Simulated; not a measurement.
# Bands, cutoff and cost in G0W0 for MgBrF (1T monolayer (Janus)), part 2 of 2

Aim: see how the G0W0 gap of MgBrF (1T monolayer (Janus)) on LDA moves with empty bands and screening cutoff, and what each rung costs.

G0W0 on LDA, plane waves, PAW. Known limits of the many-body steps: not at the basis limit; coarse mesh for a sheet; no spin-orbit coupling.

So far. Step 5 (690 empty bands, screening to 105 eV): Against the run with 6×6×1 mesh, 375 empty bands, screening to 70 eV, the gap moves by +0.21 eV.

## Step 6: Changing the k mesh: 3×3×1 mesh, 174 empty bands, screening to 42 eV

Only the mesh changes. It samples the long-range screening, which converges on its own terms. Bands and cutoff differ from the step before, so it is read against an earlier run that matches them.

File input.yaml:

```yaml
crystal:
  lattice:
    - [3.4137877791, 0.0, 0.0]
    - [-1.7068938896, 2.9564269398, 0.0]
    - [0.0, 0.0, 28.0]
  atoms:
    - { symbol: Mg, position: [0.0, 0.0, 0.5146408325] }
    - { symbol: F, position: [0.3333333333, 0.6666666667, 0.5432973803] }
    - { symbol: Br, position: [0.6666666667, 0.3333333333, 0.4567026197] }
  periodic: [true, true, false]
kpoints:
  mp_grid: { grid: [3, 3, 1] }
hamiltonian:
  xc: lda
scf:
  occupations: { method: fixed }
gw:
  n_empty_bands: 174
  ecut_chi: 42.0
  qp_bands: [v2, c2]
  qp_kpoints: band_edges
  screening: { model: contour_deformation }
```

Started as:

```bash
$ dft run input.yaml --threads 4 --pin off --max-ram 13824MiB --backend cpu --events-out ev --progress --plain --runs-dir out
```

Numbers of over 12 decimals in the logs are rounded to 6 here.

What it wrote:

```text
[...]
Crystal: 3 atoms, lattice volume = 282.593 Å³
Basis set: ecut = 420 eV, 5517 PW (Γ)
Bands: 16, of which v1, the nominal top of the filled ones, is band 12 counted from 1 (11 counted from 0)
Symmetry: 6 space group operations
[...]
k-points: 3 of 9 (time reversal used)
[...]
0    13     -3.2078    -5.2547    -2.5719    -9.2688  0.8610    -1.7256    -1.7655  root
     0    14     -0.7739    -0.9384    -0.7462    -1.9471  0.9547    -0.5120    -0.5113  root
     1    11     -7.9339   -20.4969     2.5771   -16.5035  0.8036    -9.3984    -9.3502  root
     1    12     -6.4791   -20.4245     2.4124   -16.7692  0.8072    -7.7565    -7.7220  root
     1    13     -1.1649    -5.7662    -2.7064   -10.1011  0.8541     0.5273     0.4635  root
     1    14      0.7321    -5.3761    -2.9348    -9.9498  0.8479     2.4343     2.3711  root
[key lines of the parts left out:]
SCF converged after 8 iterations
Free energy (F): -5393.136071 eV
Fermi energy:    -5.676227 eV
```

Run time: 9.4 s. Hardware: 4 threads of Arm Neoverse V1, shared host; peak memory 1 GiB; 34 s of CPU time.

Numbers from this step:

```yaml
bands_summed: 186
plane_waves_in_the_screening_matrix: 167
g0w0_gap_on_the_mesh: 5.057 eV
k_of_the_valence_top: 0, 0, 0
k_of_the_conduction_bottom: 0, 0, 0
starting_gap_on_the_mesh: 2.468 eV
least_direct_g0w0_gap_on_the_computed_points: 5.057 eV
```

Against the run with 6×6×1 mesh, 174 empty bands, screening to 42 eV, the gap moves by −0.36 eV, while the start moved by −0.05 eV.

## Step 7: Changing the k mesh: 9×9×1 mesh, 174 empty bands, screening to 42 eV

input.yaml: that of step 6 with these lines changed.

```diff
@@ -11,3 +11,3 @@
 kpoints:
-  mp_grid: { grid: [3, 3, 1] }
+  mp_grid: { grid: [9, 9, 1] }
 hamiltonian:
```

What it wrote:

```text
[...]
Crystal: 3 atoms, lattice volume = 282.593 Å³
Basis set: ecut = 420 eV, 5517 PW (Γ)
Bands: 16, of which v1, the nominal top of the filled ones, is band 12 counted from 1 (11 counted from 0)
Symmetry: 6 space group operations
[...]
k-points: 12 of 81 (time reversal used)
[...]
1    14     -0.5552    -0.9242    -0.6586    -1.9347  0.9577    -0.2029    -0.2032  root
[...]
11    11     -8.6046   -20.9207     2.9336   -16.3160  0.8018   -10.3382   -10.2756  root
    11    12     -7.6221   -20.2391     2.2676   -16.4402  0.8232    -9.1846    -9.1532  root
    11    13      0.6553    -7.7948    -3.0364   -13.1443  0.8517     3.0587     2.9682  root
    11    14      1.5366    -6.0557    -2.9161   -11.0622  0.8555     3.6888     3.6270  root
[key lines of the parts left out:]
SCF converged after 8 iterations
Free energy (F): -5393.264339 eV
Fermi energy:    -5.734250 eV
```

Run time: 1.8 min. Hardware: 4 threads; peak memory 1.4 GiB.

Numbers from this step:

- bands summed: 186
- plane waves in the screening matrix: 167
- G0W0 gap on the mesh: 5.432 eV
- k of the valence top: 0, 0, 0
- k of the conduction bottom: 0, 0, 0
- starting gap on the mesh: 2.517 eV
- least direct G0W0 gap on the computed points: 5.432 eV

Against the run with 3×3×1 mesh, 174 empty bands, screening to 42 eV, the gap moves by +0.38 eV, while the start moved by +0.05 eV.

## Step 8: Convergence and cost

Times are wall times on 4 threads of Arm Neoverse V1, shared host, good to a factor of about two.

```
 mesh        files            frequency  bands summed  cutoff (eV)  start (eV)  G0W0 (eV)     time  host memory (GiB)
6×6×1  default PAW  contour deformation            73           21       2.515      5.380     11 s               0.66
6×6×1  default PAW  contour deformation           186           42       2.515      5.418     33 s                1.4
6×6×1  default PAW  contour deformation           387           70       2.515      5.604  2.2 min                3.1
6×6×1  default PAW  contour deformation           702          105       2.515      5.814  8.6 min                6.5
3×3×1  default PAW  contour deformation           186           42       2.468      5.057    9.4 s                1.0
9×9×1  default PAW  contour deformation           186           42       2.517      5.432  1.8 min                1.4
```

How the two edges are built up, in eV (the quasiparticle level is the starting level plus Σx plus Σc less Vxc):

```
      run               edge  start      Σx     Σc     Vxc     Z     QP
 73 bands        valence top  -5.73  -20.64   2.20  -17.45  0.84  -6.73
 73 bands  conduction bottom  -3.22   -5.23  -2.18   -9.28  0.89  -1.35
186 bands        valence top  -5.73  -20.64   2.01  -17.45  0.83  -6.92
186 bands  conduction bottom  -3.22   -5.23  -2.33   -9.28  0.88  -1.50
387 bands        valence top  -5.73  -20.64   1.74  -17.45  0.83  -7.18
387 bands  conduction bottom  -3.22   -5.23  -2.40   -9.28  0.88  -1.58
702 bands        valence top  -5.73  -20.64   1.51  -17.45  0.82  -7.41
702 bands  conduction bottom  -3.22   -5.23  -2.43   -9.28  0.88  -1.60
```

## Step 9: Outcome

| Item | Value |
| --- | --- |
| 73 bands, 21 eV | 5.380 eV |
| 186 bands, 42 eV | 5.418 eV |
| 387 bands, 70 eV | 5.604 eV |
| 702 bands, 105 eV | 5.814 eV |
| estimated limit in bands and cutoff | 6.07 eV |
| mesh and start | 6×6×1, LDA |

In words: A line in one over the bands through the two highest rungs gives 6.07 eV, +0.26 eV from the top rung; the pair below gives 5.78 eV, so the estimate is still climbing. The rungs stand 0.69 eV (73 bands), 0.65 eV (186 bands), 0.47 eV (387 bands) and 0.26 eV (702 bands) from it. From 73 to 702 bands the gap moves by +0.43 eV while the time grows 45-fold. Σc changes by −0.68 eV at the valence top and −0.25 eV at the conduction bottom, so the valence edge carries most of the change. On the 3×3×1 mesh in place of 6×6×1 the gap differs by −0.36 eV, of which −0.05 eV is already in the start. On the 9×9×1 mesh in place of 6×6×1 the gap differs by +0.01 eV, of which +0.002 eV is already in the start. The mesh in the plane is coarse for a sheet; gap and any exciton binding can still move on denser ones. The many-body steps are scalar-relativistic: spin-orbit coupling is not in them.

[Paths, hosts, dates, memory and timing lines, banners, echoed tables and standing remarks are left out of the program output.]

[Logs are printed without paths, hosts, clocks, repeated set-up lines and the standing remarks that a program may print on its own settings, such as how far it seeks lower states.]

[Runs of the session that timed out or met a known fault of the program may be left out.]

[Cells called generated may have been cut or substituted from an entry of the Crystallography Open Database or the Materials Project.]

[Hosts, paths, dates, database ids (printed as entryN), source tags and the programs' standing remarks are cut or masked in the printed files.]
